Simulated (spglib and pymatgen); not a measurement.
Space group C2/c (No. 15); a = 10.4482 Å, b = 10.7595 Å, c = 9.9287 Å, α = γ = 90.00°, β = 117.80°

```csv
atom,site,symmetry,x,y,z
K,8f,1,0.1479,0.6214,0.0110
Ca,4e,2,0.0000,0.6303,0.2500
Ca,8f,1,0.3972,0.3811,0.0221
Si,8f,1,0.2142,0.3617,0.2076
Si,4e,2,0.0000,0.1593,0.2500
O,8f,1,0.1849,0.4953,0.2666
O,8f,1,0.1326,0.2524,0.2631
O,8f,1,0.1404,0.3533,0.0191
O,8f,1,0.3812,0.3150,0.2729
O,8f,1,0.0556,0.0838,0.4076
```

Primitive lattice vectors (Å):
```
 5.2241  -5.3798   0.0000
 5.2241   5.3798   0.0000
-4.6302   0.0000   8.7829
```

### Question
Give the reciprocal lattice vectors (with 2π) and the volume of the Brillouin zone.

### Answer
rows in 1/Å:
```
 0.6014  -0.5840   0.3170
 0.6014   0.5840   0.3170
 0.0000   0.0000   0.7154
```

Zone volume 0.5025 Å⁻³.

### Question
How many irreducible k-points remain of a Γ-centred 6×6×6 mesh, with time reversal?

### Answer
68 of 216.

The structure is the DFT-relaxed one (GGA, GGA+U or r2SCAN) of Materials Project entry mp-1019745. (spglib and pymatgen; tolerance 0.01 Å.)
